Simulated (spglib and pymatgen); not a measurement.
## CaAs: a form to analyse

CaAs: hexagonal, a = 7.8659 Å, b = 7.8659 Å, c = 5.9535 Å, α = 90.00°, β = 90.00°, γ = 120.00°.

Task: Give the spacings of the planes (1 3 -2) and (3 -1 0) and the angle between them.

Result: d(1 3 -2) = 1.595 Å, d(3 -1 0) = 2.575 Å, angle between normals 69.3°; both lie in the zone [-1 -3 -5].

Task: Compute d for (-2 -1 3) and (-1 -1 2) and their interplanar angle.

Result: d(-2 -1 3) = 1.572 Å, d(-1 -1 2) = 2.374 Å, angle between normals 6.6°; both lie in the zone [111].

Task: Compute d for (-2 3 2) and (-1 0 3) and their interplanar angle.

Result: d(-2 3 2) = 1.947 Å, d(-1 0 3) = 1.905 Å, angle between normals 48.1°; both lie in the zone [943].

Structure: Materials Project mp-888, relaxed with DFT. By spglib and pymatgen, symprec 0.01 Å.
